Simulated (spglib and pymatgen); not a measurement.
TmMnGe structure problem

An unreduced description of a crystal follows.

```cif
data_Ge4Mn4Tm4
_chemical_formula_sum 'Ge4 Mn4 Tm4'
_space_group_name_H-M_alt 'P 1'
_space_group_IT_number 1
_cell_length_a 6.95890
_cell_length_b 4.05096
_cell_length_c 11.26710
_cell_angle_alpha 111.072
_cell_angle_beta 51.857
_cell_angle_gamma 90.000
loop_
_space_group_symop_operation_xyz
  'x, y, z'
loop_
_atom_site_label
_atom_site_type_symbol
_atom_site_fract_x
_atom_site_fract_y
_atom_site_fract_z
_atom_site_occupancy
Ge1 Ge 0.50330 0.37387 0.60669 1
Ge2 Ge 0.19984 0.63133 0.36415 1
Ge3 Ge 0.74584 0.63133 0.86415 1
Ge4 Ge 0.95730 0.37387 0.10669 1
Mn1 Mn 0.77333 0.69826 0.43108 1
Mn2 Mn 0.66465 0.30694 0.03976 1
Mn3 Mn 0.92981 0.30694 0.53976 1
Mn4 Mn 0.03849 0.69826 0.93108 1
Tm1 Tm 0.19680 0.93345 0.16627 1
Tm2 Tm 0.14464 0.93345 0.66627 1
Tm3 Tm 0.55850 0.07175 0.30457 1
Tm4 Tm 0.50634 0.07175 0.80457 1
```

### Question
What is the symmetry of this crystal? Give space group, standard cell and sites.

### Answer
Orthorhombic, point group mmm, Pearson symbol oP12; the primitive cell holds 12 atoms. Sites, in one of the equivalent choices of origin:

Space group Pnma (No. 62); a = 6.9589 Å, b = 4.0510 Å, c = 7.8811 Å, α = β = γ = 90.00°

| atom | site | symmetry | x | y | z |
|---|---|---|---|---|---|
| Tm | 4c | .m. | 0.0261 | 0.2500 | 0.6808 |
| Mn | 4c | .m. | 0.1326 | 0.2500 | 0.0543 |
| Ge | 4c | .m. | 0.2730 | 0.2500 | 0.3787 |

The structure is the DFT-relaxed one (GGA, GGA+U or r2SCAN) of Materials Project entry mp-20114. By spglib and pymatgen, symprec 0.01 Å.
